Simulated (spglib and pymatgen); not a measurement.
Space group P6₃/mmc (No. 194); a = 5.903 Å, b = 5.903 Å, c = 14.798 Å, α = 90.00°, β = 90.00°, γ = 120.00°

| atom | site | symmetry | x | y | z |
|---|---|---|---|---|---|
| Ba | 4f | 3m. | 0.3333 | 0.6667 | 0.0876 |
| Ba | 2b | -6m2 | 0.0000 | 0.0000 | 0.2500 |
| In | 2a | -3m. | 0.0000 | 0.0000 | 0.0000 |
| Ir | 4f | 3m. | 0.6667 | 0.3333 | 0.1595 |
| O | 6h | mm2 | 0.5162 | 0.0325 | 0.2500 |
| O | 12k | .m. | 0.3426 | 0.1713 | 0.0840 |

Decompose the zone-centre vibrations into irreducible representations and say which are IR or Raman active.

Point group 6/mmm, 30 atoms in the primitive cell, 90 modes. Γ = 5A1g + 2A2g + 6B1g + B2g + 6E1g + 8E2g + A1u + 7A2u + 2B1u + 6B2u + 9E1u + 7E2u. Acoustic: A2u + E1u. IR active: 6A2u + 8E1u. Raman active: 5A1g + 6E1g + 8E2g. Silent: 2A2g + 6B1g + B2g + A1u + 2B1u + 6B2u + 7E2u. (Labels as in phonopy's character tables, standard setting.)

Structure: Materials Project mp-1214916, relaxed with DFT. By spglib and pymatgen, symprec 0.01 Å.
